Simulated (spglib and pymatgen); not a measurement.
Simulated powder pattern, Cu Kα1, λ = 1.54056 Å (kinematic, ideal powder, no thermal factors, no anomalous dispersion; the 14 strongest lines at most, above 1 %, up to 2θ = 90°):

| 2θ (°) | I/Imax (%) |
|---|---|
| 26.13 | 20 |
| 26.72 | 61 |
| 27.08 | 31 |
| 27.54 | 100 |
| 28.84 | 50 |
| 29.17 | 27 |
| 29.22 | 87 |
| 30.22 | 25 |
| 34.22 | 32 |
| 36.81 | 25 |
| 41.00 | 19 |
| 41.76 | 42 |
| 42.51 | 18 |
| 51.54 | 19 |

To which candidate does the pattern belong?
A) BaHo2Te4, Pnma (No. 62), a = 13.7678 Å, b = 4.4688 Å, c = 16.2158 Å, α = β = γ = 90.00°
B) Sc6Te2Rh, P-62m (No. 189), a = b = 7.7875 Å, c = 3.8024 Å, α = β = 90.00°, γ = 120.00°
C) Ba(ScTe2)2, Pnma (No. 62), a = 13.4611 Å, b = 4.3227 Å, c = 15.7078 Å, α = β = γ = 90.00°
D) Sr(ScTe2)2, Pnma (No. 62), a = 13.2802 Å, b = 4.2618 Å, c = 15.4648 Å, α = β = γ = 90.00°

C, Ba(ScTe2)2, Pnma (No. 62), a = 13.4611 Å, b = 4.3227 Å, c = 15.7078 Å, α = β = γ = 90.00°

Other candidates: BaHo2Te4, DFT-relaxed, Materials Project mp-17273; Sr(ScTe2)2, DFT-relaxed, Materials Project mp-18660; Sc6Te2Rh, DFT-relaxed, Materials Project mp-31072.

Coordinates from mp-17501 of the Materials Project (computed, not measured). Analysis: spglib and pymatgen, 0.01 Å.
